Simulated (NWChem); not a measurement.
```
            SMILES        formula       geometry optimised at
-  ---------------  -------------  --------------------------
A         B(O)(N)O         BNH4O2  B3LYP/6-31G* (spherical d)
B         [I][PbH]  PbHI, singlet         PBE-D3(BJ)/def2-SVP
C    [OH][GaH][Cl]        GaH2OCl               PBE0/def2-SVP
D  [Mg]([CH3])[O]C        C2H6MgO               PBE0/def2-SVP
```

Q: Rank by dipole moment, lowest first, as NWChem gives it at B97-2/def2-TZVP; def2 core potentials past Kr. Flexible species stand in one conformer each, which need not be the lowest.

A: D (0.49 D), A (1.19 D), C (3.01 D), B (3.70 D)
